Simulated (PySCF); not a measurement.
C3H3BO3, SMILES C=C1OB(O)C1=O. Atoms are numbered in the order given.

```xyz
10

C     -0.6984     2.2477     0.0000
C     -0.3788     0.9585     0.0000
O     -1.2385    -0.1446     0.0000
B     -0.2170    -1.0850     0.0000
O     -0.3787    -2.4073     0.0000
C      0.8801     0.1271     0.0000
O      2.0476     0.3962     0.0000
H      0.1103     2.9800     0.0000
H     -1.7358     2.5872     0.0000
H      0.4503    -2.8964     0.0000
```

Geometry: PBE0-D3(BJ)/def2-SVP. This is a generated structure with no PubChem entry under its InChIKey; it may be hypothetical. Other conformers were not sampled.

The numbers are results of PySCF with PBE/def2-TZVP, not measurements.

Atomic charges (e):

```csv
atom,Löwdin,Mulliken
C1,-0.17,-0.32
C2,-0.21,0.18
O3,0.44,-0.23
B4,-0.79,0.24
O5,0.26,-0.31
C6,-0.23,0.01
O7,0.19,-0.20
H8,0.14,0.15
H9,0.14,0.14
H10,0.23,0.34
```

Computed Mayer and Wiberg (Löwdin basis) orders of the bonds:
```json
[
 {"bond": "C1–C2", "Mayer": "1.79", "Wiberg": "2.06"},
 {"bond": "C2–O3", "Mayer": "0.98", "Wiberg": "1.34"},
 {"bond": "O3–B4", "Mayer": "1.20", "Wiberg": "1.67"},
 {"bond": "B4–O5", "Mayer": "1.44", "Wiberg": "2.10"},
 {"bond": "C2–C6", "Mayer": "0.86", "Wiberg": "1.09"},
 {"bond": "B4–C6", "Mayer": "0.99", "Wiberg": "1.01"},
 {"bond": "C6–O7", "Mayer": "2.13", "Wiberg": "2.73"},
 {"bond": "C1–H8", "Mayer": "0.94", "Wiberg": "0.87"},
 {"bond": "C1–H9", "Mayer": "0.95", "Wiberg": "0.88"},
 {"bond": "O5–H10", "Mayer": "0.86", "Wiberg": "0.93"}
]
```
